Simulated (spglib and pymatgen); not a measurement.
**SbSeBr: one structure**

```cif
data_Br4Sb4Se4
_chemical_formula_sum 'Sb4 Se4 Br4'
_space_group_name_H-M_alt 'Pnma'
_space_group_IT_number 62
_space_group_name_Hall '-P 2ac 2n'
_cell_length_a 8.49177
_cell_length_b 4.04085
_cell_length_c 10.71346
_cell_angle_alpha 90.000
_cell_angle_beta 90.000
_cell_angle_gamma 90.000
loop_
_space_group_symop_operation_xyz
  'x, y, z'
  '-x, -y, -z'
  '-x+1/2, -y, z+1/2'
  'x+1/2, y, -z+1/2'
  'x+1/2, -y+1/2, -z+1/2'
  '-x+1/2, y+1/2, z+1/2'
  '-x, y+1/2, -z'
  'x, -y+1/2, z'
loop_
_atom_site_label
_atom_site_type_symbol
_atom_site_symmetry_multiplicity
_atom_site_Wyckoff_symbol
_atom_site_fract_x
_atom_site_fract_y
_atom_site_fract_z
_atom_site_occupancy
Sb1 Sb 4 c 0.10981 0.25000 0.13305 1
Se1 Se 4 c 0.32398 0.25000 0.46078 1
Br1 Br 4 c 0.02670 0.25000 0.69616 1
```

Which lines does a powder of this crystal give with Ag Kα radiation (λ = 0.560885 Å)?

Simulated powder pattern, Ag Kα, λ = 0.560885 Å (kinematic, ideal powder, no thermal factors, no anomalous dispersion; the 30 strongest lines at most, above 1 %, up to 2θ = 30°):

```tsv
2θ (°)	I/Imax (%)	hkl
4.83	60	(101)
7.10	14	(102)
8.15	8.1	(201)
9.67	27	(202)
10.67	100	(112)
11.00	12	(210)
11.40	15	(211)
11.76	29	(301)
12.03	41	(013)
12.54	20	(212)
12.61	9.9	(104)
12.62	27	(113)
12.87	23	(302)
14.22	10	(311)+(204)
15.52	9.7	(105)
15.96	27	(020)
16.32	27	(214)
16.86	15	(205)
17.16	16	(410)
17.43	23	(411)
18.41	14	(314)
18.69	9.4	(222)
19.87	14	(321)
20.55	12	(322)
21.07	10	(503)
23.30	11	(225)
25.09	9.1	(132)
26.54	9.9	(523)
27.56	12	(516)
28.10	8.2	(711)
```

The structure is the DFT-relaxed one (GGA, GGA+U or r2SCAN) of Materials Project entry mp-1209072. By spglib and pymatgen, symprec 0.01 Å.
